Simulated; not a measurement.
Output of an unnamed-code run (abridged):

```
WARN the atoms were moved onto the symmetric positions of the space group found under crystal.symmetry.tolerance 1.0e-5 (fractional …
WARN dft: RAYON_NUM_THREADS=1 ignored (pool sized by the plan → 1); use --threads N
Pseudopotentials: kind: paw
Pseudopotential: Ga, paw, valence charge 13
Pseudopotential: N, paw, valence charge 5
Crystal: 4 atoms, lattice volume = 45.328 Å³
Basis set: ecut = 420 eV, 893 PW (Γ), exchange–correlation on 48×48×72 points (8 copies of the dense FFT grid, shifted against one another)
Bands: 22, of which v1, the nominal top of the filled ones, is band 18 counted from 1 (17 counted from 0)
Symmetry: 6 space group operations
Space group: P3m1 (ITA 156), of the structure as read, at distance tolerance 3.6e-5 Å
k-points: 50 of 405 (time reversal used)
PAW frozen core: Ga, regenerated for the run's functional, and the local potential with it
PAW frozen core: N, regenerated for the run's functional, and the local potential with it
Initial density: superposition of atomic densities (neutral atoms: chi_scale 0, normalization atom), corrected by the library's trained network
Initial wavefunctions: pseudopotential atomic-orbital guess
Eigensolver: davidson
Functional: x = pbesol(κ = 0.804, μ = 0.12345679012345678), c = pbesol(β = 0.046)
SCF iter   1: F=—  HF=-8245.687985 eV  |F-HF|=—  |Δ(HF+E_count)|=         —  Δρ=1.27e-2  dr2=7.09e-2  ethr=1.77e-3  ⟨swp⟩=5.3  Hψ=4608  notcnv=0
all-band conjugate gradients solve this SCF's bands
preconditioner: auto → Resta (q_TF=auto, 2.626 Å⁻¹)
SCF iter   2: F=—  HF=-8245.667975 eV  |F-HF|=—  |Δ(HF+E_count)|=   2.00e-2  Δρ=1.90e-3  dr2=1.67e-3  ethr=1.97e-4  ⟨swp⟩=2.1  Hψ=1887  notcnv=0
SCF iter   3: F=—  HF=-8245.667774 eV  |F-HF|=—  |Δ(HF+E_count)|=   2.00e-4  Δρ=8.90e-4  dr2=2.70e-4  ethr=4.63e-6  ⟨swp⟩=2.2  Hψ=1453  notcnv=0
SCF iter   4: F=—  HF=-8245.667797 eV  |F-HF|=—  |Δ(HF+E_count)|=   2.27e-5  Δρ=2.18e-4  dr2=2.29e-5  ethr=7.51e-7  ⟨swp⟩=2.1  Hψ=2002  notcnv=0
SCF iter   5: F=—  HF=-8245.667761 eV  |F-HF|=—  |Δ(HF+E_count)|=   3.63e-5  Δρ=1.06e-4  dr2=3.36e-6  ethr=6.35e-8  ⟨swp⟩=2.0  Hψ=1985  notcnv=0
SCF iter   6: F=—  HF=-8245.667763 eV  |F-HF|=—  |Δ(HF+E_count)|=   2.30e-6  Δρ=3.53e-5  dr2=5.52e-7  ethr=9.35e-9  ⟨swp⟩=2.0  Hψ=1994  notcnv=0
SCF iter   7: F=-8245.667763 eV  HF=-8245.667763 eV  |F-HF|=2.36e-8  |Δ(HF+E_count)|=   1.01e-7  Δρ=8.45e-6  dr2=2.40e-8  ethr=2.78e-10  ⟨swp⟩=5.6  Hψ=4835  notcnv=0
SCF 1 converged in 7 iterations: F = -8245.667763 eV  dr2 = 2.40e-8
SCF converged after 7 iterations
Free energy (F): -8245.667763 eV
Harris-Foulkes:  -8245.667763 eV  (|F-HF|=2.36e-8)
Internal energy: -8245.667763 eV  (E = F + TS)
E sigma→0 (E₀):  -8245.667763 eV
Fermi energy:    10.650881 eV
--- Per-component energies (eV) ---
  E_band       = -11.581007
  E_kinetic    = 493.856513
  E_local      = -3893.425736  (includes V_loc(G=0)·N_el)
  E_nonlocal   = 951.076998
  E_hartree    = 1789.571573
  E_xc         = -255.536603
  E_vxc        = -267.930935  (∫ρ·V_xc dr)
  E_paw        = -4152.011951  (= ΣΔE_a)
  E_vpaw       = -874.297358  (= ΣTr[D̂ρ^β])
  E_aug_tail   = 0.000087  (compensation charges beyond the density's cutoff)
  E_ewald      = -3180.980797
  E_core_change = 1.782153  (= ΣΔE_core)
  E_smearing   = -0.000000  (= −TS)
  E_closure    = -0.000000  (closes the sum)
  Σ components = -8245.667763   (vs F -8245.667763, Δ=0.00e0)
--- Forces (eV/Å), atoms counted from 1 ---
  atom   1  Ga     0.00000000     0.00000000    -1.07732199
  atom   2  Ga     0.00000000     0.00000000     0.41482595
  atom   3  N      0.00000000    -0.00000000     0.41985552
  atom   4  N      0.00000000     0.00000000     0.24263727
  max |Σ_I F_I| component: 3.24e-6 eV/Å
--- Stress (GPa, compression-positive) ---
       -0.325191       0.000000       0.000000
       -0.000000      -0.325191       0.000000
       -0.000000       0.000000       3.058961
  P = ⅓ Tr σ = 0.8029 GPa (8.029 kbar)
  The stress holds the Pulay correction. Without it, at fixed plane waves, as pw.x and ABINIT print it: P = 0.2738 GPa
--- Band table (eV; the first three rows and the last of 50) ---
  k-point 0: bands = ["-6.4031", "-5.3792", "-3.8489", "-3.8489", "-3.8282", "-3.6810", "-3.6810", "-3.5713", "-3.5713", "-3.4081", "-3.4081", "-2.1603", "2.4250", "8.5914", "8.5914", "9.5831", "9.7233", "9.7233", "11.5641", "13.9330", "18.7926", "19.4958"]
  k-point 1: bands = ["-6.2921", "-5.4169", "-3.8493", "-3.8493", "-3.7975", "-3.6905", "-3.6905", "-3.5586", "-3.5586", "-3.4115", "-3.4115", "-2.5678", "3.1614", "8.5060", "8.6834", "8.6834", "9.6210", "9.6210", "12.4440", "14.0049", "18.5302", "19.5438"]
  k-point 2: bands = ["-6.0452", "-5.5369", "-3.8495", "-3.8495", "-3.7046", "-3.7046", "-3.6561", "-3.5382", "-3.5382", "-3.4186", "-3.4186", "-3.2241", "4.7916", "6.7017", "8.9065", "8.9065", "9.3817", "9.3817", "13.5366", "14.0628", "18.0887", "18.4201"]
  k-point 49: bands = ["-5.4208", "-5.0940", "-3.7456", "-3.7011", "-3.6831", "-3.6049", "-3.5658", "-3.5081", "-3.4690", "-3.4539", "-1.7841", "-1.6535", "3.3764", "3.6266", "5.0062", "5.8759", "7.9247", "8.0652", "16.1021", "16.2550", "16.3502", "17.3087"]
```

The structure:

```
CELL_PARAMETERS angstrom
      1.59021    -2.75433     0.00000
      1.59021     2.75433     0.00000
      0.00000     0.00000     5.17443
ATOMIC_POSITIONS crystal
  Ga 0.66667 0.33333 0.50966
  Ga 0.33333 0.66667 0.00000
  N  0.66667 0.33333 0.87700
  N  0.33333 0.66667 0.37700
```

Q: Reconstruct the input of this run.

A: Other spellings and defaults could give the same log, and not every line can be read from it. The input that was run (DFT, PBEsol, plane waves, default PAW files made with PBE):

Input for the unnamed code:
```yaml
crystal:
  lattice:
    - [1.590215, -2.754333, 0.000000]
    - [1.590215, 2.754333, 0.000000]
    - [0.000000, 0.000000, 5.174430]
  atoms:
    - { symbol: Ga, position: [0.666667, 0.333333, 0.509663] }
    - { symbol: Ga, position: [0.333333, 0.666667, 0.000000] }
    - { symbol: N, position: [0.666667, 0.333333, 0.877000] }
    - { symbol: N, position: [0.333333, 0.666667, 0.377000] }
basis:
  ecutwfc: 420.0
kpoints:
  mp_grid:
    grid: [9, 9, 5]
hamiltonian:
  xc: pbesol
  pseudopotentials:
    kind: paw
scf:
  occupations:
    method: fermi_dirac
    width: 0.02
output:
  forces: true
  eigenvalues: true
  stress: true
```

The starting cell has typed, rounded lattice constants, without a prior relaxation at this level. Its lattice was rescaled by up to half a per cent. One atom was moved a little off its site on purpose. Forces in this geometry exceed 1 eV/Å. The unnamed code's pressure includes its estimate of the finite-basis (Pulay) stress. Without the estimate this run gives 0.27 GPa.

The unnamed code is a program for electronic structure.
